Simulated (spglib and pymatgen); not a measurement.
```cif
data_Cl48Rb12Re12
_chemical_formula_sum 'Rb12 Re12 Cl48'
_space_group_name_H-M_alt 'Cmcm'
_space_group_IT_number 63
_space_group_name_Hall '-C 2c 2'
_cell_length_a 10.60367
_cell_length_b 14.99439
_cell_length_c 12.27426
_cell_angle_alpha 90.000
_cell_angle_beta 90.000
_cell_angle_gamma 90.000
loop_
_atom_site_label
_atom_site_type_symbol
_atom_site_symmetry_multiplicity
_atom_site_Wyckoff_symbol
_atom_site_fract_x
_atom_site_fract_y
_atom_site_fract_z
_atom_site_occupancy
Rb1 Rb 8 e 0.24820 0.00000 0.00000 1
Rb2 Rb 4 c 0.00000 0.25270 0.25000 1
Re1 Re 8 f 0.00000 0.21230 0.65040 1
Re2 Re 4 c 0.00000 0.64610 0.25000 1
Cl1 Cl 8 f 0.00000 0.12700 0.03420 1
Cl2 Cl 4 c 0.00000 0.47270 0.25000 1
Cl3 Cl 16 h 0.28560 0.30320 0.12160 1
Cl4 Cl 8 f 0.00000 0.64670 0.05170 1
Cl5 Cl 8 g 0.28440 0.11610 0.25000 1
Cl6 Cl 4 c 0.00000 0.07270 0.75000 1
```

### Question
How many optical modes are there at Γ, of which symmetry, and which show in IR and Raman spectra?

### Answer
Point group mmm, 36 atoms in the primitive cell, 108 modes. Γ = 16Ag + 14B1g + 9B2g + 15B3g + 8Au + 16B1u + 17B2u + 13B3u. Acoustic: B1u + B2u + B3u. IR active: 15B1u + 16B2u + 12B3u. Raman active: 16Ag + 14B1g + 9B2g + 15B3g. Silent: 8Au. (Labels as in phonopy's character tables, standard setting.)

The structure is the DFT-relaxed one (GGA, GGA+U or r2SCAN) of Materials Project entry mp-504957. By spglib and pymatgen, symprec 0.01 Å.
